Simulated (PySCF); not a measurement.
Gas-phase reaction: 2 H2S + 2 C2H4 → CS2 + 3 CH4

Computed with PySCF and rigid-rotor harmonic-oscillator thermochemistry at 1 bar. Table values come from the NASA 1993 polynomials. † marks an energy on the PBE0/def2-TZVP geometry and frequencies; other levels use their own. 6-31G* has spherical d functions here. All species are closed-shell singlets. B3LYP is the form with VWN-RPA correlation.

Levels: a) PBE/def2-SVP; b) HF/6-31G*; c) B3LYP/6-31G*; d) PBE0/def2-SVP†.

**Question.** Order the levels by the distance of their ΔH°(298 K) from the table for this reaction, closest first.

**Answer.** b (+4 kJ), d (-22 kJ), a (-42 kJ), c (-63 kJ)

The table gives -171 kJ. The order holds for this reaction alone, and for the 1993 entries, some of which have been revised since.
